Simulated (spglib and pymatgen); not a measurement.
Space group P4/nmm, origin choice 1 (No. 129); a = b = 4.2822 Å, c = 8.7301 Å, α = β = γ = 90.00°

```
atom  site  symmetry       x       y       z
----  ----  --------  ------  ------  ------
Eu      2c       4mm  0.0000  0.5000  0.1692
Sn      2c       4mm  0.5000  0.0000  0.4508
P       2c       4mm  0.5000  0.0000  0.1662
```

Problem. Decompose the zone-centre vibrations into irreducible representations and say which are IR or Raman active.

Solution. Point group 4/mmm, 6 atoms in the primitive cell, 18 modes. Γ = 3A1g + 3Eg + 3A2u + 3Eu. Acoustic: A2u + Eu. IR active: 2A2u + 2Eu. Raman active: 3A1g + 3Eg. Silent: none. (Labels as in phonopy's character tables, standard setting.)

The structure is the DFT-relaxed one (GGA, GGA+U or r2SCAN) of Materials Project entry mp-19794. (spglib and pymatgen; tolerance 0.01 Å.)
